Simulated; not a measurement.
The lowest singlet and triplet of C2H2 (SMILES [C]=C); geometries from B3LYP-D3(BJ)/def2-TZVP, each state relaxed from the structure named, with no frequency check.
Singlet (charge 0, multiplicity 1):
```xyz
4

C      0.8163    -0.0092    -0.0001
C     -0.4744     0.0053     0.0000
H     -1.0152     0.9487    -0.0006
H     -1.0362    -0.9257     0.0008
```
Triplet (charge 0, multiplicity 3):
```xyz
4

C      0.82886    -0.00938     0.00008
C     -0.48007     0.00543    -0.00005
H     -1.03579     0.94482    -0.00063
H     -1.05691    -0.92114     0.00043
```

A positive gap puts the triplet lower; no zero-point energy. R- takes a restricted singlet. U- takes an unrestricted singlet (broken symmetry where lower, unprojected). The triplet is unrestricted in single-reference levels. Active spaces average the two states.

Cores are frozen in the correlated methods.

Codes used: unnamed code (Gaussian basis) for Hartree–Fock, density functionals and correlated methods. Each number belongs to the level named beside it.

```
level                                     gap E(singlet) − E(triplet), adiabatic (kJ/mol)
----------------------------------------  -----------------------------------------------
R-SVWN5/def2-TZVPP                                                                 -196.7
R-wB97X-V/def2-TZVPP                                                                  [?]
U-MP2/cc-pVTZ (spin-contaminated)                                                  -199.6
U-CCSD(T)/cc-pVDZ (spin-contaminated)                                              -177.2
R-CCSD(T)/cc-pVQZ                                                                  -195.0
SC-NEVPT2 on SA-CASSCF(4,4)/cc-pVTZ                                                -195.5
FIC-NEVPT4(SD) on SA-CASSCF(4,4)/cc-pVQZ                                           -196.6
FIC-MRCISD+Q on SA-CASSCF(4,4)/cc-pVDZ                                             -177.1
FIC-MRCISD+Q on SA-CASSCF(4,4)/cc-pVQZ                                             -195.4
```

**Question.** Fill in the missing entries.

**Answer.** 
- R-wB97X-V/def2-TZVPP, gap E(singlet) − E(triplet), adiabatic (kJ/mol): -209.8

Doubts at one or more of the structures used: T1 above 0.05 (U-CCSD(T)/cc-pVDZ (spin-contaminated), R-CCSD(T)/cc-pVQZ); a restricted determinant that unrestricted orbitals would lower (R-CCSD(T)/cc-pVQZ); a spin-contaminated determinant (R-CCSD(T)/cc-pVQZ).

The program is an electronic-structure code.
